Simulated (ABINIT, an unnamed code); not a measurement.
# Lattice dynamics of SiPb2 (Fm-3m) in two programs, part 3 of 4

How does SiPb2 (Fm-3m) vibrate, and is this structure a minimum?

ABINIT 10.8.3; DFT LDA, scalar-relativistic, plane waves, HGH norm-conserving pseudopotentials.

So far. Step 4 (Relaxing the cell and atoms): The volume changes by +0.2 % in this run and stands -4.0 % from the first cell. Step 6 (Zone-centre response): The acoustic modes at Γ come out as far as 0.4 cm⁻¹ from zero, where they should vanish, a small numerical error. The relaxed cell has a = 6.868 Å (conventional setting).

The structure was built from a prototype and need not be the compound's stable phase.

## (8) Interpolated phonon bands

anaddb transforms the dynamical matrices to force constants and back along the path; points of the mesh come back as solved, but for the sum rule and, in polar crystals, the LO-TO term at Γ; the rest is interpolation.

Input file anaddb.abi:

```
ddb_filepath "all_DDB"
output_file "anaddb.abo"
outdata_prefix "anaddb"
ifcflag 1
ngqpt 2 2 2
nqshft 1
q1shft 0.0 0.0 0.0
asr 1
chneut 0
dipdip 0
dipquad 0
quadquad 0
enunit 0
eivec 0
nph1l 62
qph1l 
    0.0 0.0 0.0 1.0
    0.05 0.0 0.05 1.0
    0.1 0.0 0.1 1.0
    0.15 0.0 0.15 1.0
    0.2 0.0 0.2 1.0
    0.25 0.0 0.25 1.0
    0.3 0.0 0.3 1.0
    0.35 0.0 0.35 1.0
    0.4 0.0 0.4 1.0
    0.45 0.0 0.45 1.0
    0.5 0.0 0.5 1.0
    0.5125 0.025 0.5125 1.0
    0.525 0.05 0.525 1.0
    0.5375 0.075 0.5375 1.0
    0.55 0.1 0.55 1.0
    0.5625 0.125 0.5625 1.0
    0.575 0.15 0.575 1.0
    0.5875 0.175 0.5875 1.0
    0.6 0.2 0.6 1.0
    0.6125 0.225 0.6125 1.0
    0.625 0.25 0.625 1.0
    0.375 0.375 0.75 1.0
    0.3375 0.3375 0.675 1.0
    0.3 0.3 0.6 1.0
    0.2625 0.2625 0.525 1.0
    0.225 0.225 0.45 1.0
    0.1875 0.1875 0.375 1.0
    0.15 0.15 0.3 1.0
    0.1125 0.1125 0.225 1.0
    0.075 0.075 0.15 1.0
    0.0375 0.0375 0.075 1.0
    0.0 0.0 0.0 1.0
    0.05 0.05 0.05 1.0
    0.1 0.1 0.1 1.0
    0.15 0.15 0.15 1.0
    0.2 0.2 0.2 1.0
    0.25 0.25 0.25 1.0
    0.3 0.3 0.3 1.0
    0.35 0.35 0.35 1.0
    0.4 0.4 0.4 1.0
    0.45 0.45 0.45 1.0
    0.5 0.5 0.5 1.0
    0.5 0.475 0.525 1.0
    0.5 0.45 0.55 1.0
    0.5 0.425 0.575 1.0
    0.5 0.4 0.6 1.0
    0.5 0.375 0.625 1.0
    0.5 0.35 0.65 1.0
    0.5 0.325 0.675 1.0
    0.5 0.3 0.7 1.0
    0.5 0.275 0.725 1.0
    0.5 0.25 0.75 1.0
    0.5 0.225 0.725 1.0
    0.5 0.2 0.7 1.0
    0.5 0.175 0.675 1.0
    0.5 0.15 0.65 1.0
    0.5 0.125 0.625 1.0
    0.5 0.1 0.6 1.0
    0.5 0.075 0.575 1.0
    0.5 0.05 0.55 1.0
    0.5 0.025 0.525 1.0
    0.5 0.0 0.5 1.0
```

Input file mrgddb.in:

```
all_DDB
merged
3
dfpt_gammao_DDB
dfpt_qo_DS1_DDB
dfpt_qo_DS2_DDB
```

Launch:

```console
> mrgddb < mrgddb.in > mrgddb.log
> OMP_NUM_THREADS=1 anaddb anaddb.abi > anaddb.log
```

anaddb.abo, the main output file:

```text
[banners, grids, parts of the stress and lines that vanish by symmetry left out]
-outvars_anaddb: echo values of input variables ----------------------

 Flags :
[...]
Phonon wavevector (reduced coordinates) :  0.00000  0.00000  0.00000
 Phonon energies in Hartree :
[...]
Phonon frequencies in cm-1    :
-  0.000000E+00  0.000000E+00  0.000000E+00  7.246040E+01  7.246040E+01
-  7.246040E+01  1.768321E+02  1.768321E+02  1.768321E+02
[...]
Phonon wavevector (reduced coordinates) :  0.05000  0.00000  0.05000
 Phonon energies in Hartree :
[...]
Phonon frequencies in cm-1    :
-  5.125289E+00  5.125289E+00  1.167082E+01  7.191182E+01  7.223948E+01
-  7.223948E+01  1.761313E+02  1.761313E+02  1.763990E+02
[...]
Phonon wavevector (reduced coordinates) :  0.10000  0.00000  0.10000
 Phonon energies in Hartree :
[...]
Phonon frequencies in cm-1    :
-  1.013904E+01  1.013904E+01  2.304985E+01  7.027377E+01  7.156404E+01
-  7.156404E+01  1.741091E+02  1.741091E+02  1.751613E+02
[...]
Phonon wavevector (reduced coordinates) :  0.15000  0.00000  0.15000
 Phonon energies in Hartree :
[...]
Phonon frequencies in cm-1    :
-  1.496196E+01  1.496196E+01  3.385694E+01  6.757646E+01  7.040366E+01
-  7.040366E+01  1.709943E+02  1.709943E+02  1.732909E+02
[...]
Phonon wavevector (reduced coordinates) :  0.20000  0.00000  0.20000
 Phonon energies in Hartree :
[...]
Phonon frequencies in cm-1    :
-  1.956615E+01  1.956615E+01  4.383172E+01  6.389314E+01  6.873016E+01
-  6.873016E+01  1.671291E+02  1.671291E+02  1.710350E+02
  Phonon wavevector (reduced coordinates) :  0.25000  0.00000  0.25000
 Phonon energies in Hartree :
[...]
Phonon frequencies in cm-1    :
-  2.397092E+01  2.397092E+01  5.273692E+01  5.937219E+01  6.654221E+01
-  6.654221E+01  1.629206E+02  1.629206E+02  1.686680E+02
  Phonon wavevector (reduced coordinates) :  0.30000  0.00000  0.30000
 Phonon energies in Hartree :
[...]
Phonon frequencies in cm-1    :
-  2.821201E+01  2.821201E+01  5.427930E+01  6.035856E+01  6.388793E+01
-  6.388793E+01  1.587897E+02  1.587897E+02  1.664443E+02
  Phonon wavevector (reduced coordinates) :  0.35000  0.00000  0.35000
 Phonon energies in Hartree :
[...]
Phonon frequencies in cm-1    :
-  3.228826E+01  3.228826E+01  4.904697E+01  6.088659E+01  6.088659E+01
-  6.650707E+01  1.551267E+02  1.551267E+02  1.645639E+02
  Phonon wavevector (reduced coordinates) :  0.40000  0.00000  0.40000
 Phonon energies in Hartree :
[...]
Phonon frequencies in cm-1    :
-  3.607984E+01  3.607984E+01  4.431793E+01  5.777388E+01  5.777388E+01
-  7.102236E+01  1.522603E+02  1.522603E+02  1.631584E+02
  Phonon wavevector (reduced coordinates) :  0.45000  0.00000  0.45000
 Phonon energies in Hartree :
[...]
Phonon frequencies in cm-1    :
-  3.916845E+01  3.916845E+01  4.092410E+01  5.505709E+01  5.505709E+01
-  7.378236E+01  1.504379E+02  1.504379E+02  1.622972E+02
  Phonon wavevector (reduced coordinates) :  0.50000  0.00000  0.50000
 Phonon energies in Hartree :
[...]
Phonon frequencies in cm-1    :
-  3.967420E+01  4.050095E+01  4.050095E+01  5.384270E+01  5.384270E+01
-  7.471094E+01  1.498130E+02  1.498130E+02  1.620081E+02
  Phonon wavevector (reduced coordinates) :  0.51250  0.02500  0.51250
 Phonon energies in Hartree :
[...]
Phonon frequencies in cm-1    :
-  3.962872E+01  4.056758E+01  4.057751E+01  5.378525E+01  5.384592E+01
-  7.471041E+01  1.498110E+02  1.498394E+02  1.619558E+02
  Phonon wavevector (reduced coordinates) :  0.52500  0.05000  0.52500
 Phonon energies in Hartree :
[...]
Phonon frequencies in cm-1    :
-  3.953259E+01  4.072668E+01  4.080573E+01  5.361313E+01  5.385697E+01
-  7.470763E+01  1.498057E+02  1.499187E+02  1.618006E+02
  Phonon wavevector (reduced coordinates) :  0.53750  0.07500  0.53750
 Phonon energies in Hartree :
[...]
Phonon frequencies in cm-1    :
-  3.944360E+01  4.091899E+01  4.118127E+01  5.332717E+01  5.387984E+01
-  7.469916E+01  1.498000E+02  1.500505E+02  1.615482E+02
[...]
Phonon wavevector (reduced coordinates) :  0.50000  0.47500  0.52500
 Phonon energies in Hartree :
[...]
Phonon frequencies in cm-1    :
-  3.598215E+01  3.604992E+01  5.220794E+01  5.916206E+01  5.932589E+01
-  6.498668E+01  1.556014E+02  1.557192E+02  1.610378E+02
  Phonon wavevector (reduced coordinates) :  0.50000  0.45000  0.55000
 Phonon energies in Hartree :
[...]
Phonon frequencies in cm-1    :
-  3.634472E+01  3.661852E+01  5.126755E+01  5.864354E+01  5.924655E+01
-  6.570322E+01  1.551910E+02  1.556512E+02  1.605688E+02
  Phonon wavevector (reduced coordinates) :  0.50000  0.42500  0.57500
 Phonon energies in Hartree :
[...]
Phonon frequencies in cm-1    :
-  3.691456E+01  3.753489E+01  4.984980E+01  5.780224E+01  5.900733E+01
-  6.682161E+01  1.545492E+02  1.555437E+02  1.598418E+02
  Phonon wavevector (reduced coordinates) :  0.50000  0.40000  0.60000
 Phonon energies in Hartree :
[...]
Phonon frequencies in cm-1    :
-  3.765874E+01  3.875504E+01  4.810085E+01  5.667342E+01  5.853334E+01
-  6.823164E+01  1.537366E+02  1.554056E+02  1.589314E+02
  Phonon wavevector (reduced coordinates) :  0.50000  0.37500  0.62500
 Phonon energies in Hartree :
[...]
Phonon frequencies in cm-1    :
-  3.855295E+01  4.021702E+01  4.617684E+01  5.530644E+01  5.778575E+01
-  6.979187E+01  1.528322E+02  1.552490E+02  1.579286E+02
  Phonon wavevector (reduced coordinates) :  0.50000  0.35000  0.65000
 Phonon energies in Hartree :
[...]
Phonon frequencies in cm-1    :
-  3.958132E+01  4.178404E+01  4.431432E+01  5.376511E+01  5.675838E+01
-  7.134597E+01  1.519258E+02  1.550885E+02  1.569315E+02
[...]
Phonon wavevector (reduced coordinates) :  0.50000  0.02500  0.52500
 Phonon energies in Hartree :
[...]
Phonon frequencies in cm-1    :
-  3.959061E+01  4.062933E+01  4.065062E+01  5.378590E+01  5.379111E+01
-  7.471015E+01  1.498151E+02  1.498596E+02  1.619035E+02
  Phonon wavevector (reduced coordinates) :  0.50000  0.00000  0.50000
 Phonon energies in Hartree :
[...]
Phonon frequencies in cm-1    :
-  3.967420E+01  4.050095E+01  4.050095E+01  5.384270E+01  5.384270E+01
-  7.471094E+01  1.498130E+02  1.498130E+02  1.620081E+02
-
```

This step gave:

* lowest frequency on the path: 0 cm⁻¹

Anaddb. The phonon branches at the labelled points (cm⁻¹):

```tsv
point	branch 1	branch 2	branch 3	branch 4	branch 5	branch 6	branch 7	branch 8	branch 9
Γ	0	0	0	72	72	72	177	177	177
halfway	24	24	53	59	66	66	163	163	169
X	40	40	40	54	54	75	150	150	162
halfway	39	41	42	52	54	75	150	150	161
U	41	41	47	48	55	74	150	152	158
jump to K	41	41	47	48	55	74	150	152	158
halfway	26	27	53	60	65	66	163	163	166
Γ	0	0	0	72	72	72	177	177	177
halfway	22	22	45	64	68	68	166	166	169
L	36	36	52	59	59	65	156	156	161
halfway	39	40	46	55	58	70	153	155	158
W	39	44	49	49	52	75	150	155	155
halfway	39	42	43	52	53	75	150	151	160
X	40	40	40	54	54	75	150	150	162
```

The phonon branches as a text plot (rows in cm⁻¹):

```
    173 |******                   **********
    166 |    ********          ***          ****
    158 |       **   ***********              ************ ******
    151 |         ***********                       *************
    144 |
    136 |
    129 |
    122 |
    114 |
    107 |
     99 |
     92 |
     85 |
     77 |           *******                              ********
     70 |******* ***       **** *************       *****
     63 |    *****           *****          *********
     55 |      ** ***************             ************ ******
     48 |        ***    *******  *          **     ***** *****
     41 |    **     *********              *        *************
     33 |   *    ***         ***  **          ******
     26 |  *   **               **  *     * **
     18 |   ***                  ***     * *
     11 | **                        **  ***
      4 |**                          ****
         Γ           X  U|K            Γ         L        W     X
```

All branches are real along the path.

## (9) Density of states

Sums over the zone need many more wavevectors than were solved, so the interpolation is sampled on a dense mesh.

Input file anaddb.abi:

```
ddb_filepath "all_DDB"
output_file "anaddb.abo"
outdata_prefix "anaddb"
ifcflag 1
ngqpt 2 2 2
nqshft 1
q1shft 0.0 0.0 0.0
asr 1
chneut 0
dipdip 0
dipquad 0
quadquad 0
prtdos 2
ng2qpt 11 11 11
dosdeltae 4.5563e-06
ntemper 11
temperinc 100.0
tempermin 0.0
```

Launch:

```console
> OMP_NUM_THREADS=1 anaddb anaddb.abi > anaddb.log
```

anaddb.abo, the main output file:

```text
-outvars_anaddb: echo values of input variables ----------------------

 Flags :
     ifcflag         1
 Miscellaneous information :
         asr         1
      chneut         0
 Interatomic Force Constants Inputs :
      dipdip         0
     dipquad         0
    quadquad         0
      ifcana         0
      ifcout         0
 Description of grid 1 :
        brav         1
       ngqpt         2         2         2
      nqshft         1
      q1shft
                     0.00000000E+00  0.00000000E+00  0.00000000E+00
 Phonon DOS information :
   dosdeltae  4.55630000E-06
    dossmear  4.55633525E-06
 Description of grid 2 (Fourier interp. or BZ sampling):
      ng2qpt        11        11        11
      ngrids         4
      q2shft         0.00000000E+00  0.00000000E+00  0.00000000E+00

================================================================================

 read the DDB information and perform some checks

  ==== Info on the Cryst% object ====
 Real(R)+Recip(G) space primitive vectors, cartesian coordinates (Bohr,Bohr^-1):
 R(1)=  0.0000000  6.4889010  6.4889010  G(1)= -0.0770547  0.0770547  0.0770547
 R(2)=  6.4889010  0.0000000  6.4889010  G(2)=  0.0770547 -0.0770547  0.0770547
 R(3)=  6.4889010  6.4889010  0.0000000  G(3)=  0.0770547  0.0770547 -0.0770547
 Unit cell volume ucvol=  5.4644122E+02 bohr^3
 Angles (23,13,12)=  6.00000000E+01  6.00000000E+01  6.00000000E+01 degrees
 Time-reversal symmetry is present
 Reduced atomic positions [iatom, xred, symbol]:
    1)    0.0000000  0.0000000  0.0000000  Si
    2)    0.2500000  0.2500000  0.2500000  Pb
    3)    0.7500000  0.7500000  0.7500000  Pb

 DDB file with 3 blocks has been read.

================================================================================

 Calculation of the interatomic forces

       Homogeneous q point set in the B.Z.
 Grid q points  :        8
  1)   0.00000000E+00  0.00000000E+00  0.00000000E+00
  2)   5.00000000E-01  0.00000000E+00  0.00000000E+00
  3)   0.00000000E+00  5.00000000E-01  0.00000000E+00
  4)   5.00000000E-01  5.00000000E-01  0.00000000E+00
  5)   0.00000000E+00  0.00000000E+00  5.00000000E-01
  6)   5.00000000E-01  0.00000000E+00  5.00000000E-01
  7)   0.00000000E+00  5.00000000E-01  5.00000000E-01
  8)   5.00000000E-01  5.00000000E-01  5.00000000E-01

 The interatomic forces have been obtained

================================================================================

 Calculation of phonon density of states

 Average speed of sound partial sums:     0.6711260571E-03 (at units)
-                                   =           1.4682 [km/s]

 Debye frequency from partial sums:     0.3199680444E-03 (Ha)
-                                 =     0.2105288597E+01 (THz)
-Debye temperature from partial sums:     0.1010379172E+03 (K)

 Average speed of sound:     0.6675098570E-03 (at units)
-                      =           1.4603 [km/s]

 Debye frequency from DOS:     0.3182439741E-03 (Ha)
-                        =     0.2093944759E+01 (THz)
-Debye temperature from DOS:     0.1004934988E+03 (K)

-
```

Read from the output:

- share of modes beyond 3i cm⁻¹ on the dense interpolated mesh: 0
- zero-point energy per atom: 16.07 meV
- heat capacity at 300 K: 24.47 J/(mol atoms K)
- vibrational entropy at 300 K: 51.94 J/(mol atoms K)

The phonon density of states has structure finer than the step of the table below, so its rows give means over 10 cm⁻¹, whole bins alone (the curve runs from -30 to 207 cm⁻¹). Peaks (cm⁻¹: height): 40.0: 0.211, 45.0: 0.114, 54.0: 0.179, 60.0: 0.279, 65.0: 0.176, 156.0: 0.244.

Tetrahedra. Table of phonon density of states by wavenumber; means over each step:

wavenumber (cm⁻¹), phonon density of states (1/cm⁻¹/cell) and a bar:
```
      -10      0.000 
        0      0.000 
       10      0.004 #
       20      0.022 ####
       30      0.065 ###########
       40      0.134 #######################
       50      0.107 ###################
       60      0.153 ###########################
       70      0.110 ###################
       80      0.000 
       90      0.000 
      100      0.000 
      110      0.000 
      120      0.000 
      130      0.000 
      140      0.000 
      150      0.084 ###############
      160      0.173 ##############################
      170      0.040 #######
      180      0.001 
      190      0.000
```

Harmonic thermodynamic functions per atom, summed over the density of states scaled to three modes an atom; melting is ignored. Thermodynamic functions:

```tsv
T (K)	F_vib (meV/atom)	S (J/mol-atom/K)	C_V (J/mol-atom/K)
0	16.07	0	0
50	13.34	13.26	15.74
100	2.88	26.27	21.35
200	-33.36	42.12	23.9
300	-82.42	51.94	24.47
400	-140.1	59.01	24.67
500	-204.2	64.52	24.77
600	-273.5	69.04	24.82
700	-347.1	72.87	24.85
800	-424.4	76.19	24.88
900	-504.9	79.12	24.89
1000	-588.3	81.75	24.9
```

At 300 K the heat capacity has reached 98 % of the Dulong-Petit value.

[end of part 3 of 4]

[Host names and launcher messages were left out of these logs when they were recorded.]

[Logs are printed without paths, hosts, clocks, repeated set-up lines and the standing remarks that a program may print on its own settings, such as how far it seeks lower states.]

[Hosts, paths, dates, database ids (printed as entryN), source tags and the programs' standing remarks are cut or masked in the printed files.]
